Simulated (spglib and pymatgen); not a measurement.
NaVS2: one structure

```yaml
crystal:
  lattice:
    - [1.79930, 1.03883, 6.46105]
    - [-1.79930, 1.03883, 6.46105]
    - [0.00000, -2.07765, 6.46105]
  atoms:
    - { symbol: Na, position: [0.50000, 0.50000, 0.50000] }
    - { symbol: V, position: [0.00000, 0.00000, 0.00000] }
    - { symbol: S, position: [0.26438, 0.26438, 0.26438] }
    - { symbol: S, position: [0.73562, 0.73562, 0.73562] }
```

### Question
Give the reciprocal lattice vectors (with 2π) and the volume of the Brillouin zone.

### Answer
rows in 1/Å:
```
 1.7460   1.0081   0.3242
-1.7460   1.0081   0.3242
 0.0000  -2.0161   0.3242
```

Zone volume 3.423 Å⁻³.

### Question
How many irreducible k-points remain of a Γ-centred 7×7×7 mesh, with time reversal?

### Answer
44 of 343.

The structure is the DFT-relaxed one (GGA, GGA+U or r2SCAN) of Materials Project entry mp-10224. Worked out with spglib and pymatgen to 0.01 Å.
